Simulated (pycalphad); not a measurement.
Source of the numbers: pycalphad with the COST 507 light-alloy database (1999); pressure 1 atm. The database dates from 1999; later assessments differ in places, in temperatures and in the compounds included.

Molar enthalpy of Al-5.679Sn (wt.%) in equilibrium (SER reference):

| T (K) | H (kJ/mol) | phases |
|---|---|---|
| 1100 | 34.36 | LIQUID |
| 1050 | 32.78 | LIQUID |
| 1000 | 31.19 | LIQUID |
| 975 | 30.40 | LIQUID |
| 950 | 29.61 | LIQUID |
| 900 | 19.30 | FCC_A1 + LIQUID |
| 850 | 15.82 | FCC_A1 + LIQUID |
| 800 | 14.11 | FCC_A1 + LIQUID |
| 750 | 12.53 | FCC_A1 + LIQUID |
| 700 | 11.00 | FCC_A1 + LIQUID |
| 650 | 9.52 | FCC_A1 + LIQUID |
| 600 | 8.08 | FCC_A1 + LIQUID |
| 550 | 6.68 | FCC_A1 + LIQUID |
| 500 | 5.21 | FCC_A1 + BCT_A5 |
| 475 | 4.53 | FCC_A1 + BCT_A5 |
| 450 | 3.87 | FCC_A1 + BCT_A5 |
| 400 | 2.56 | FCC_A1 + BCT_A5 |
| 350 | 1.28 | FCC_A1 + BCT_A5 |

Cooling from 950 K to 500 K, across the freezing range, releases 24.4 kJ/mol, or 865 J/g. The slope is 32 J/(mol K) in the liquid and 27 J/(mol K) just below the solidus, where it includes any heat of precipitation. Liquidus 925 K, solidus 502 K. Changes were sought between steps of 25 K, so a narrower field can be missed.

FCC_A1 is fcc; BCT_A5 is bct (Sn).
